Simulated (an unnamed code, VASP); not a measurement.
## Cross-check of NaTlCl2 between VASP and the unnamed code

Aim: how closely do two programs agree when they are given the same cell, functional and k mesh? The cell is invented: other elements were put on sites of a known structure type. It may not be a known or stable phase. The cell is taken from a series of VASP runs on this material, whose earlier steps may have relaxed, scaled or displaced it; both programs get it as it stands.

Main program and level: unnamed code; plane waves, with VASP 6.6.1 beside it; single point at BLYP with D4 and band structure at BLYP with D4.

## 1. Set-up

Symmetry: R-3m, No. 166, trigonal system. Conventional cell: a = 4.241 Å, b = 4.241 Å, c = 22.081 Å, α = 90.00°, β = 90.00°, γ = 120.00°. Na has 6 Cl at 2.86 Å nearest. Nearest to Tl lie 6 Cl at 3.30 Å. Nearest to Cl lie 3 Na at 2.86 Å. Farther neighbours and most contacts between anions are not listed.

## 2. The unnamed code: single point, BLYP with D4

The unnamed code runs on its default PAW (the set named soft_2) files.

A single point gives forces, pressure and levels at one fixed geometry, so differences don't come from the geometry; what else differs is listed under the comparison.

input.yaml reads:

```yaml
crystal:
  lattice:
    - [2.1205475194, 1.2242986751, 7.3604599088]
    - [-2.1205475194, 1.2242986751, 7.3604599088]
    - [0.0, -2.4485973621, 7.360459909]
  atoms:
    - { symbol: Na, position: [0.0, 0.0, 0.0] }
    - { symbol: Tl, position: [0.5, 0.5, 0.5] }
    - { symbol: Cl, position: [0.73336467, 0.73336467, 0.73336467] }
    - { symbol: Cl, position: [0.26663533, 0.26663533, 0.26663533] }
hamiltonian:
  xc: blyp
  pseudopotentials: { kind: paw }
  dispersion: d4
kpoints:
  mp_grid: { grid: [7, 7, 7] }
scf:
  occupations: { method: gaussian, width: 0.05 }
  n_extra_bands: 5
output:
  forces: true
  stress: true
  eigenvalues: true
```

Started as:

```bash
dft run input.yaml --threads 2 --pin off --max-ram 4608MiB --backend cpu --events-out ev --progress --plain --runs-dir out
```

Numbers of over 12 decimals in the logs are rounded to 6 here.

Log:

```text
basis.fft_grid_basis auto: the FFT boxes are laid along the combinations [[1, 0, -1], [0, 1, -1], [0, 0, 1]] of the cell's own vectors, 4.241, 4.241 and 7.757 Å long. The dense box has 30×30×54 points. Along the cell's own vectors, as sized, it would have 54×54×54, 3.24 times as many. Of the 12 symmetry operations that the crystal satisfies within crystal.symmetry.tolerance (time reversal apart; of a slab, those that [...]
scf.n_extra_bands = 5 over 18 filled bands (N_el = 36.0): the run solves 23 bands
Engine: dft, aarch64-unknown-linux-gnu
Pseudopotentials: kind: paw
Pseudopotential: Na, paw, valence charge 9, recommended cutoff 420 eV (normal), Na.paw
Pseudopotential: Tl, paw, valence charge 13, recommended cutoff 420 eV (normal), Tl.paw
Pseudopotential: Cl, paw, valence charge 7, recommended cutoff 420 eV (normal), Cl.paw
Functional definition: BLYP
  parameter beta = 0.0042
  parameter a = 0.04918
  parameter b = 0.132
  parameter c = 0.2533
  parameter d = 0.349
  exchange = b88_x(beta = beta)
  correlation = lyp_c(a = a, b = b, c = c, d = d)
Crystal: 4 atoms, lattice volume = 114.655 Å³
Basis set: ecut = 420 eV, 2209 PW (Γ), FFT grids on a1−a3, a2−a3, a3, exchange–correlation on 60×60×108 points (8 copies of the dense FFT grid, shifted against one another)
Bands: 23, of which v1, the nominal top of the filled ones, is band 18 counted from 1 (17 counted from 0)
Symmetry: 12 space group operations
Space group: R-3m (ITA 166), of the structure as read, at distance tolerance 4.9e-5 Å
k-points: 44 of 343
Non-local potential: Na, projectors of the file, l = 0: 3, l = 1: 2, l = 2: 1
Non-local potential: Tl, projectors of the file, l = 0: 2, l = 1: 2, l = 2: 2, l = 3: 1
Non-local potential: Cl, projectors of the file, l = 0: 2, l = 1: 2, l = 2: 2
PAW form: soft (Blöchl's): semilocal exchange-correlation on the pseudo side does not see the compensation charge
PAW frozen core: Na, regenerated for the run's functional, and the local potential with it (the file was generated under x = pbe(κ = 0.804, μ = 0.219515), c = pbe(β = 0.066725))
PAW frozen core: Tl, regenerated for the run's functional, and the local potential with it (the file was generated under x = pbe(κ = 0.804, μ = 0.219515), c = pbe(β = 0.066725))
PAW frozen core: Cl, regenerated for the run's functional, and the local potential with it (the file was generated under x = pbe(κ = 0.804, μ = 0.219515), c = pbe(β = 0.066725))
PAW one-centre angular grid: Na, 110 points (default); XC on 96 Gauss nodes
PAW one-centre angular grid: Tl, 590 points (default); XC on 64 Gauss nodes
PAW one-centre angular grid: Cl, 110 points (default); XC on 64 Gauss nodes
Initial density: superposition of atomic densities (neutral atoms: chi_scale 0, normalization atom), corrected by the library's trained network
Initial wavefunctions: pseudopotential atomic-orbital guess
Functional: x = b88, c = lyp
SCF iter   1: F=—  HF=-15138.144064 eV  |F-HF|=—  |Δ(HF+E_count)|=         —  Δρ=4.54e-3  dr2=2.82e-2  ethr=1.77e-3  ⟨swp⟩=6.2  Hψ=4572  notcnv=0
preconditioner: auto → Resta (q_TF=auto, 2.249 Å⁻¹)  ε∞=3.2  [insulator: Δε(μ)=3.167 eV  Ē_g=12.280 eV  σ=0.050 eV  W_gap=1.00  n_scr=28 (ndim 8)  ℏωp=18.4 eV  f_vac=0.051  D(μ)=0.00/eV (n_scr^D=0)  ε∞_Penn≈3.2]
SCF iter   2: F=—  HF=-15138.133756 eV  |F-HF|=—  |Δ(HF+E_count)|=   1.03e-2  Δρ=1.22e-3  dr2=1.10e-3  ethr=7.82e-5  ⟨swp⟩=2.5  Hψ=1873  notcnv=0  defer=24
SCF iter   3: F=—  HF=-15138.133560 eV  |F-HF|=—  |Δ(HF+E_count)|=   1.96e-4  Δρ=5.22e-4  dr2=2.33e-4  ethr=3.06e-6  ⟨swp⟩=2.0  Hψ=1355  notcnv=0  defer=24
SCF iter   4: F=—  HF=-15138.133512 eV  |F-HF|=—  |Δ(HF+E_count)|=   4.72e-5  Δρ=8.33e-5  dr2=1.15e-5  ethr=6.48e-7  ⟨swp⟩=2.6  Hψ=1571  notcnv=0  defer=24
SCF iter   5: F=—  HF=-15138.133510 eV  |F-HF|=—  |Δ(HF+E_count)|=   2.15e-6  Δρ=2.53e-5  dr2=9.70e-7  ethr=3.20e-8  ⟨swp⟩=3.0  Hψ=1862  notcnv=0  defer=24
SCF iter   6: F=-15138.133510 eV  HF=-15138.133510 eV  |F-HF|=2.84e-8  |Δ(HF+E_count)|=   1.17e-7  Δρ=8.52e-6  dr2=6.02e-8  ethr=2.78e-10  ⟨swp⟩=8.3  Hψ=4896  notcnv=0
WARN: dispersion: an atom stands within reach of a switch of its C6 between two reference coordination numbers of its element: through that C6 alone, e_disp changes by 0.025 eV or more while the distances to its neighbours run over a stretch of 0.05 Å that contains this geometry (sites counted from 0 in the run's list of atoms or, in a supercell that it derives, in that cell's: here a list of 4) — site 1 (Tl): coordination number 1.014 (about 0.75 to 1.28 with every neighbour 0.05 Å farther or nearer), switch near 1.283 between the references 0.832 (weight 0.95) and 1.735 (weight 0.05), e_disp changing by some 0.13 eV. [rest of the remark cut]
SCF 1 converged in 6 iterations: F = -15138.133510 eV  dr2 = 6.02e-8
  greatest PAW one-centre occupation: 0.999 electrons in one spin orbital (limit 2), on the Na atom at site 0 (counted from 0), in its partial waves of l = 0
SCF converged after 6 iterations
Free energy (F): -15138.133510 eV
Harris-Foulkes:  -15138.133510 eV  (|F-HF|=2.84e-8)
Internal energy: -15138.133510 eV  (E = F + TS)
E sigma→0 (E₀):  -15138.133510 eV
Fermi energy:    4.313105 eV
--- Per-component energies (eV) ---
  E_band       = -302.925785
  E_kinetic    = 774.938051
  E_local      = -2909.477186  (includes V_loc(G=0)·N_el)
  E_nonlocal   = 488.147164
  E_hartree    = 1037.251802
  E_xc         = -479.947065
  E_vxc        = -429.945722  (∫ρ·V_xc dr)
  E_paw        = -11789.796608  (= ΣΔE_a)
  E_vpaw       = -301.090047  (= ΣTr[D̂ρ^β])
  E_aug_tail   = 0.000195  (compensation charges beyond the density's cutoff)
  E_ewald      = -2257.593287
  E_disp       = -1.551455  (pairwise vdW)
  E_core_change = -0.105120  (= ΣΔE_core)
  E_smearing   = -0.000000  (= −TS)
  E_closure    = 0.000000  (closes the sum)
  Σ components = -15138.133510   (vs F -15138.133510, Δ=0.00e0)
--- Forces (eV/Å), atoms counted from 1 ---
  atom   1  Na    -0.00000000     0.00000000     0.00000000
  atom   2  Tl     0.00000000     0.00000000    -0.00000000
  atom   3  Cl     0.00000000    -0.00000000     0.00039750
  atom   4  Cl     0.00000000     0.00000000    -0.00039750
  max |Σ_I F_I| component: 3.08e-33 eV/Å
--- Stress (GPa, compression-positive) ---
        0.187749       0.000000      -0.000000
        0.000000       0.187749       0.000000
       -0.000000       0.000000       0.177707
  P = ⅓ Tr σ = 0.1844 GPa (1.844 kbar)
--- Band table (eV; the first three rows and the last of 44) ---
  k-point 0: bands = [... 14 lower, 1.7476, 1.7476, 1.8997, 1.8997, 7.1027, 9.1582, 9.3247, 9.3247, ... 1 higher]
  k-point 1: bands = [... 14 lower, 1.6977, 1.8254, 1.8547, 2.2795, 7.3506, 8.1002, 9.1691, 9.7436, ... 1 higher]
  k-point 2: bands = [... 14 lower, 1.5981, 1.7301, 1.7469, 2.4002, 6.8720, 7.7860, 8.8318, 10.1038, ... 1 higher]
  k-point 43: bands = [... 14 lower, 1.6364, 1.7059, 1.9194, 2.6597, 6.8607, 8.3730, 9.2060, 10.3527, ... 1 higher]
```

The job ended after 3.3 s (2 threads of Arm Neoverse V2, shared host; peak memory 0.41 GiB).

The run ends at a pressure of 0.18 GPa, with forces up to 4.0e-4 eV/Å.

## 3. VASP: single point, BLYP with D4

The same cell, functional (in two slightly different forms), mesh and smearing now go to VASP, with its own data sets and cutoff.

Lines of VASP's logs that name or quote its potential files are left out.

INCAR reads:

```
SYSTEM = NaTlCl2
PREC = Accurate
ENCUT = 400
EDIFF = 1E-06
NELM = 100
ISMEAR = 0
SIGMA = 0.05
LREAL = .FALSE.
ALGO = Normal
GGA = B5
ALDAX = 1
AGGAX = 1
AGGAC = 1
ALDAC = 0
IVDW = 13
VDW_S6 = 1
VDW_S8 = 2.34076671
VDW_A1 = 0.44488865
VDW_A2 = 4.0933009
NBANDS = 23
LORBIT = 11
LWAVE = .FALSE.
LCHARG = .TRUE.
ISIF = 2
LELF = .TRUE.
LVHAR = .TRUE.
```

POSCAR reads:

```
NaTlCl2
1.0
    2.1205475194      1.2242986751      7.3604599088
   -2.1205475194      1.2242986751      7.3604599088
    0.0000000000     -2.4485973621      7.3604599090
Na Tl Cl
1 1 2
Direct
    0.0000000000      0.0000000000      0.0000000000
    0.5000000000      0.5000000000      0.5000000000
    0.7333646700      0.7333646700      0.7333646700
    0.2666353300      0.2666353300      0.2666353300
```

KPOINTS reads:

```
Automatic mesh
0
Gamma
7 7 7
0 0 0
```

PAW data sets: Na_pv, Tl_d and Cl (PBE family, release 64).

Started as:

```bash
mpirun -np 2 vasp_std
```

Log:

```text
[banner, memory and clock lines left out]
running    2 mpi-ranks, on    1 nodes
 distrk:  each k-point on    2 cores,    1 groups
 distr:  one band on    1 cores,    2 groups

 POSCAR found type information on POSCAR NaTlCl
 POSCAR found :  3 types and       4 ions
|                                                                             |
|               ----> ADVICE to this user running VASP <----                  |
|                                                                             |
|     You enforced a specific xc type in the INCAR file but a different       |
|     [... a line on the potential file left out ...]
|     I HOPE YOU KNOW WHAT YOU ARE DOING!                                     |
|                                                                             |

 LDA part: xc-table for (Slater(with rela. corr.)+VWN5), standard interpolation
|                                                                             |
|           W    W    AA    RRRRR   N    N  II  N    N   GGGG   !!!           |
|           W    W   A  A   R    R  NN   N  II  NN   N  G    G  !!!           |
|           W    W  A    A  R    R  N N  N  II  N N  N  G       !!!           |
|           W WW W  AAAAAA  RRRRR   N  N N  II  N  N N  G  GGG   !            |
|           WW  WW  A    A  R   R   N   NN  II  N   NN  G    G                |
|           W    W  A    A  R    R  N    N  II  N    N   GGGG   !!!           |
|                                                                             |
|     The number of bands has been changed from the values supplied in        |
|     The orbitals not found in the WAVECAR file will be initialized with     |
|     random numbers, which is usually adequate. For correlated               |
|     calculations, however, you should redo the groundstate calculation.     |
|     I found NBANDS = 23. Now, NBANDS = 24.                                  |
|                                                                             |

 POSCAR, INCAR and KPOINTS ok, starting setup
 FFT: planning ... GRIDC
 FFT: planning ... GRID_SOFT
 FFT: planning ... GRID
 WAVECAR not read
 entering main loop
       N       E                     dE             d eps       ncg     rms          rms(c)
DAV:   1     0.227450763169E+03    0.22745E+03   -0.14345E+04  2216   0.109E+03
DAV:   2     0.622305854277E+01   -0.22123E+03   -0.21015E+03  2472   0.286E+02
DAV:   3    -0.125792735627E+02   -0.18802E+02   -0.18679E+02  2664   0.814E+01
DAV:   4    -0.129094604263E+02   -0.33019E+00   -0.33002E+00  2416   0.124E+01
DAV:   5    -0.129174230084E+02   -0.79626E-02   -0.79622E-02  2784   0.194E+00    0.363E+00
DAV:   6    -0.119717074738E+02    0.94572E+00   -0.13850E+00  2328   0.628E+00    0.218E+00
DAV:   7    -0.118667832293E+02    0.10492E+00   -0.44421E-01  2448   0.303E+00    0.171E+00
DAV:   8    -0.118614978321E+02    0.52854E-02   -0.82505E-02  2544   0.148E+00    0.401E-01
DAV:   9    -0.118574294678E+02    0.40684E-02   -0.10731E-02  2560   0.524E-01    0.235E-01
DAV:  10    -0.118579083945E+02   -0.47893E-03   -0.16306E-03  2376   0.176E-01    0.564E-02
DAV:  11    -0.118579755707E+02   -0.67176E-04   -0.30413E-04  2616   0.937E-02    0.205E-02
DAV:  12    -0.118579803911E+02   -0.48204E-05   -0.70461E-05  2544   0.372E-02    0.106E-02
DAV:  13    -0.118579838561E+02   -0.34649E-05   -0.12400E-05  2464   0.169E-02    0.450E-03
DAV:  14    -0.118579835067E+02    0.34935E-06   -0.20635E-06  2072   0.767E-03
   1 F= -.13409090E+02 E0= -.13409090E+02  d E =-.170081E-11
```

OUTCAR, selected parts (step 3):

```text
ion  position               nearest neighbor table
   1  0.000  0.000  0.000-
   2  0.500  0.500  0.500-   4 3.30   3 3.30   4 3.30   4 3.30   3 3.30   3 3.30
   3  0.733  0.733  0.733-   2 3.30   2 3.30   2 3.30
   4  0.267  0.267  0.267-   2 3.30   2 3.30   2 3.30

  LATTYP: Found a trigonal (rhomboedric) cell.
 ALAT       =     7.7570612410
 COS(alpha) =     0.8505377306

 Subroutine GETGRP returns: Found 12 space group operations
 (whereof 12 operations were pure point group operations)

The static configuration has the point symmetry D_3d.

 Found     44 irreducible k-points:

   k-points           NKPTS =     44   k-points in BZ     NKDIM =     44   number of bands    NBANDS=     24

   dimension x,y,z NGX =    54 NGY =   54 NGZ =   54
   dimension x,y,z NGXF=   108 NGYF=  108 NGZF=  108

   ENCUT  =  400.0 eV  29.40 Ry    5.42 a.u.  12.65 12.65 12.65*2*pi/ulx,y,z

   NELECT =      34.0000    total number of electrons

 k-points in reciprocal lattice and weights: Automatic mesh
   0.00000000  0.00000000  0.00000000       0.003
   0.14285714 -0.00000000  0.00000000       0.017
   0.28571429  0.00000000  0.00000000       0.017
   0.42857143 -0.00000000  0.00000000       0.017
   0.14285714  0.14285714  0.00000000       0.017
   0.28571429  0.14285714  0.00000000       0.035
   0.42857143  0.14285714  0.00000000       0.035
  -0.42857143  0.14285714 -0.00000000       0.035
  -0.28571429  0.14285714  0.00000000       0.035
[...]
0.42857143  0.42857143  0.42857143       0.006
  -0.42857143  0.42857143  0.42857143       0.017

 average (electrostatic) potential at core
       1 -46.6269       2 -87.4297       3 -92.4205       4 -92.4205

 E-fermi :   1.0572

 k-point     1 :       0.0000    0.0000    0.0000
  band No.  band energies     occupation
    ...
     13      -0.2047      2.00000
     14      -0.1861      2.00000
     15      -0.1861      2.00000
     16      -0.0342      2.00000
     17      -0.0342      2.00000
     18       5.1764      0.00000
     19       7.2399      0.00000
     20       7.4077      0.00000
     21       7.4077      0.00000
     22      10.3705      0.00000
    ...

 k-point     2 :       0.1429   -0.0000    0.0000
  band No.  band energies     occupation
    ...
     13      -0.6011      2.00000
     14      -0.2360      2.00000
     15      -0.1081      2.00000
     16      -0.0792      2.00000
     17       0.3534      2.00000
     18       5.4246      0.00000
     19       6.1805      0.00000
     20       7.2505      0.00000
     21       7.8221      0.00000
     22      10.0910      0.00000
    ...

 k-point     3 :       0.2857    0.0000    0.0000
  band No.  band energies     occupation
    ...
     13      -1.0690      2.00000
     14      -0.3355      2.00000
     15      -0.2032      2.00000
     16      -0.1871      2.00000
     17       0.4774      2.00000
     18       4.9454      0.00000
     19       5.8620      0.00000
     20       6.9105      0.00000
     21       8.1847      0.00000
     22       9.3151      0.00000
    ...

  DFT-D4 for vdW energy calculation

  Edisp (eV):   -1.55111

  Total       0.01721     0.01721     0.02373     0.00000    -0.00000     0.00000
  in kB       0.24056     0.24056     0.33157     0.00000    -0.00000     0.00000
  external pressure =        0.27 kB  Pullay stress =        0.00 kB

  energy-cutoff  :      400.00
  volume of cell :      114.65
      direct lattice vectors                 reciprocal lattice vectors
     2.120547519  1.224298675  7.360459909     0.235788161  0.136132358  0.045287025
    -2.120547519  1.224298675  7.360459909    -0.235788161  0.136132358  0.045287025
     0.000000000 -2.448597362  7.360459909     0.000000000 -0.272264717  0.045287025

 POSITION                                       TOTAL-FORCE (eV/Angst)
 -----------------------------------------------------------------------------------
      0.00000      0.00000      0.00000         0.000000     -0.000000     -0.000000
      0.00000     -0.00000     11.04069         0.000000     -0.000000     -0.000000
      0.00000     -0.00000     16.19370         0.000000      0.000000     -0.003771
      0.00000     -0.00000      5.88768         0.000000     -0.000000      0.003771
 -----------------------------------------------------------------------------------
    total drift:                               -0.000000     -0.000000      0.000000

  FREE ENERGIE OF THE ION-ELECTRON SYSTEM (eV)
  ---------------------------------------------------
  free  energy   TOTEN  =       -13.4090904562 eV

  energy  without entropy=      -13.4090904562  energy(sigma->0) =      -13.40909046

 total charge
# of ion       s       p       d       tot
------------------------------------------
    1        0.040   5.974   0.000   6.014
    2        1.319   0.112   9.665  11.096
    3        1.609   3.535   0.000   5.145
    4        1.609   3.535   0.000   5.145
--------------------------------------------------
tot          4.579  13.157   9.665  27.401

[... 3 further parts left out ...]
```

The gap is read on the k-mesh alone, so it is an upper bound where the band edges lie off the mesh. The PAW data sets were made with PBE, which is usual practice but a small mismatch for other functionals.

## 4. Differences

Known differences besides the potentials themselves: the data sets hold 36 valence electrons in the unnamed code (default PAW (the set named soft_2) files) and 34 in VASP; the cutoff is 420 eV in the unnamed code and 400 eV in VASP; the unnamed code makes its cores anew for this functional, VASP keeps those of its PBE data sets; VASP leaves aspherical gradient terms in its spheres out (LASPH is not set), the unnamed code keeps them; VASP's log shows a relativistic correction to its local exchange, the unnamed code's none. Total energies have different zeros and are not compared.

Both answers:

| quantity | unnamed code | VASP | difference |
| --- | --- | --- | --- |
| pressure (GPa) | 0.18 | 0.03 | +0.16 |
| gap on the k mesh (eV) | 3.093 | 3.087 | +0.006 |

At this near-relaxed geometry the largest component of a force difference is 4 meV/Å. A gap on the mesh is an upper bound, since the band edges may lie between its points; neither run holds spin-orbit coupling, which can move the band edges of a compound of Tl.

(Part 1 of 2 ends here.)

[Lines on the potential files, build, host, timing and source positions are cut from VASP's logs without a mark.]

[Logs are printed without paths, hosts, clocks, repeated set-up lines and the standing remarks that a program may print on its own settings, such as how far it seeks lower states.]

[Hosts, paths, dates, database ids (printed as entryN), source tags and the programs' standing remarks are cut or masked in the printed files.]
